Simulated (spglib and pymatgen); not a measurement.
**Ti₂S₃ structure problem**

```yaml
crystal:
  lattice:
    - [2.97620, -5.14668, 0.00000]
    - [2.97620, 5.14668, 0.00000]
    - [-1.98246, 0.00000, 5.70266]
  atoms:
    - { symbol: Ti, position: [0.32699, 0.67301, 0.00000] }
    - { symbol: Ti, position: [0.67301, 0.32699, 0.00000] }
    - { symbol: Ti, position: [0.00000, 0.00000, 0.00000] }
    - { symbol: Ti, position: [0.50000, 0.50000, 0.50000] }
    - { symbol: S, position: [0.08291, 0.41773, 0.25581] }
    - { symbol: S, position: [0.91709, 0.58227, 0.74419] }
    - { symbol: S, position: [0.58227, 0.91709, 0.74419] }
    - { symbol: S, position: [0.41773, 0.08291, 0.25581] }
    - { symbol: S, position: [0.74884, 0.74884, 0.24616] }
    - { symbol: S, position: [0.25116, 0.25116, 0.75384] }
```

Task: Give the reciprocal lattice vectors (with 2π) and the volume of the Brillouin zone.

Result: rows in 1/Å:
```
 1.0556  -0.6104   0.3670
 1.0556   0.6104   0.3670
 0.0000   0.0000   1.1018
```

Zone volume 1.420 Å⁻³.

Task: Reduce the Γ-centred 8×8×6 Monkhorst–Pack mesh by symmetry and time reversal: how many points are left?

Result: 114 of 384.

Structure: Materials Project mp-1101099, relaxed with DFT. (spglib and pymatgen; tolerance 0.01 Å.)
